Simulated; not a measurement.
# Squeezing and shearing SrTiO3/SrZrO3 superlattice along [001] (80 atoms): runs compared

How stiff is SrTiO3/SrZrO3 superlattice along [001] (80 atoms), and how do its levels respond to strain?

Computed with an electronic-structure code: Kohn-Sham DFT, PBE, PAW (set soft_1), plane waves.

## Step 1: The cell as built

The cell holds 80 atoms: 16 Sr, 4 Ti, 48 O and 12 Zr. Cell: a = 8.200 Å, b = 8.200 Å, c = 16.075 Å, α = 90.0°, β = 90.0°, γ = 90.0°. It derives from SrTiO3 and SrZrO3. Cubic perovskite lattice with in-plane constant 4.1 Å; 1 period of SrTiO3 and 3 of SrZrO3 along [001], 2 x 2 in-plane cells; the two parts stretched along z by 0.9207 and 1.0; every coordinate displaced by a Gaussian of 0.03 Å. Regions: SrTiO3, 20 atoms (4 Sr, 4 Ti and 12 O); SrZrO3, 60 atoms (12 Sr, 12 Zr and 36 O).

What the set-up can't give: The Brillouin zone is sampled at Γ only.

## Step 2: The reference run

The reference is a single point at the end of the relaxation.

Every strained cell starts from the geometry of this run, and its atoms are relaxed with the cell held.

Its input, with most atom lines left out:

```yaml
crystal:
  lattice:
    - [8.1296, 0.00293, 0.04121]
    - [0.00293, 8.13201, 0.04154]
    - [0.08078, 0.08144, 16.91958]
  atoms:
    - { symbol: Sr, position: [0.00993, 0.01686, 0.01334] }
    - { symbol: Ti, position: [0.27031, 0.26681, 0.12587] }
    - { symbol: O, position: [0.22072, 0.273, 0.99668] }
    - { symbol: O, position: [0.9915, 0.23425, 0.126] }
    - { symbol: O, position: [0.25512, 0.99389, 0.10178] }
    - { symbol: Sr, position: [0.01491, 0.02045, 0.24331] }
    - { symbol: Zr, position: [0.25289, 0.25754, 0.37078] }
    [... atom lines 8 to 80 left out ...]
kpoints:
  mp_grid: { grid: [1, 1, 1] }
hamiltonian:
  xc: pbe
  pseudopotentials: { kind: paw, paw: { folder: soft_1 } }
scf:
  occupations: { method: fermi_dirac, width: 0.05 }
output:
  forces: true
  stress: true
  populations: true
  dos:
    method: { smearing: { sigma: 0.1 } }
    de: 0.1
    projected:
      site_lists:
        O: [O]
        Sr: [Sr]
        Ti: [Ti]
        Zr: [Zr]
        SrTiO3: [0, 1, 2, 3, 4, 20, 21, 22, 23, 24, 40, 41, 42, 43, 44, 60, 61, 62, 63, 64]
        SrZrO3: [5, 6, 7, 8, 9, 10, 11, 12, 13, 14, 15, 16, 17, 18, 19, 25, 26, 27, 28, 29, 30, 31, 32, 33, 34, 35, 36, 37, 38, 39, 45, 46, 47, 48, 49, 50, 51, 52, 53, 54, 55, 56, 57, 58, 59, 65, 66, 67, 68, 69, 70, 71, 72, 73, 74, 75, 76, 77, 78, 79]
  eigenvalues: true
  write_density: true
  write_potential: true
  volumetric_format: npy
```

```
free energy per atom   : -1803.6078 eV/atom
r.m.s. force component : 0.01073 eV/Å
pressure               : -0.01616 GPa
```

Filled and empty levels are parted by 3.30 eV at Γ alone; the mesh holds the band edges only if they fold onto it, so the gap at this level can be narrower or closed, while semilocal functionals tend to narrow gaps against experiment.

## Step 3: The runs

Each row is one run, on 4 threads of Intel Xeon Platinum 8375C at 2.90GHz (Ice Lake), shared host. The free energy is the program's total, comparable only between runs with the same functional, potentials and atoms.

| run | atoms | outcome | ionic steps, all passes | free energy (eV) | time | host memory (GiB) |
| --- | --- | --- | --- | --- | --- | --- |
| Single point at the start | 80 | converged | - | -144279.564 | 9 s | 1.6 |
| Cell and atoms relaxed | 80 | converged | 25 | -144288.623 | 2.9 min | 1.7 |
| Single point at the relaxed geometry | 80 | converged | - | -144288.623 | 13 s | 1.7 |
| Volume -3 % | 80 | converged | 6 | -144288.249 | 54 s | 1.6 |
| Volume +3 % | 80 | converged | 9 | -144288.297 | 78 s | 1.7 |
| Volume -6 % | 80 | converged | 5 | -144287.022 | 38 s | 1.6 |
| Volume +6 % | 80 | converged | 8 | -144287.390 | 73 s | 1.8 |
| Volume -10 % | 80 | converged | 8 | -144283.727 | 60 s | 1.6 |
| Stretched by 1 % along x | 80 | converged | 5 | -144288.569 | 41 s | 1.7 |
| Compressed by 1 % along x | 80 | converged | 6 | -144288.567 | 47 s | 1.7 |
| Sheared by 2 % in xy | 80 | converged | 3 | -144288.524 | 26 s | 1.7 |

In some runs the program notes that the SCF threshold is loose for the stress.

## Step 4: Pressure against volume

Atoms are relaxed at each volume, in the scaled cell.

| volume change (%) | volume (Å³/atom) | energy change (meV/atom) | pressure (GPa) | largest move on relaxing (Å) | bonds | gap (eV) |
| --- | --- | --- | --- | --- | --- | --- |
| -10 | 12.583 | 61.20 | 15.72 | 0.16 | - | 3.16 |
| -6 | 13.142 | 20.00 | 8.18 | 0.11 | - | 3.22 |
| -3 | 13.562 | 4.68 | 3.67 | 0.06 | - | 3.24 |
| +0 | 13.981 | 0.00 | -0.02 | - | - | 3.30 |
| +3 | 14.401 | 4.07 | -3.04 | 0.06 | - | 3.31 |
| +6 | 14.820 | 15.40 | -5.46 | 0.12 | - | 3.34 |

## Step 5: Uniaxial strain and shear

Stress (GPa, compression positive) less that of the relaxed cell, atoms relaxed:

| strain | xx | yy | zz | xy | energy change (meV/atom) |
| --- | --- | --- | --- | --- | --- |
| stretched by 1 % along x | -1.614 | -0.972 | -0.866 | 0.125 | 0.67 |
| compressed by 1 % along x | 1.678 | 1.007 | 0.947 | -0.133 | 0.70 |
| sheared by 2 % in xy | 0.276 | 0.262 | 0.171 | -1.445 | 1.23 |

## Step 6: What came out

The bulk modulus, from the slope of pressure against ln V over the three points nearest the relaxed volume, is 112 GPa; a quadratic over all points gives a pressure derivative of about 6.2. The gap goes from 3.16 eV at the smallest volume to 3.34 eV at the largest, +1.1 eV per unit of ln V by a straight line, on the run's k-points. In the Cartesian axes of the cell, finite differences give C11 = 165, C12 = 98.9, C13 = 90.7 and C66 = 72.2 GPa (the shear of 2 % is the engineering strain, εxy = 0.01). The mean of C11, C12 and C13, which equals the bulk modulus in a cubic or isotropic solid, is 118 GPa: it agrees with the bulk modulus within 10 %.

Caveats: Strains are finite and relaxations stop at the force tolerance of the input, which can leave moduli too stiff; they are those of a static cell at zero temperature. Volumes are changed with the cell's shape held, so in an anisotropic solid the modulus lies over the one under free hydrostatic load. The program notes that the SCF threshold of the relaxations is loose for the stress. The host structure and its lattice constant were typed by rule, without a check against the phase diagram.

The DFT runs together took 10 min of wall time.

[Logs are printed without paths, hosts, clocks, repeated set-up lines and the standing remarks that a program may print on its own settings, such as how far it seeks lower states.]

[Hosts, paths, dates, database ids (printed as entryN), source tags and the programs' standing remarks are cut or masked in the printed files.]
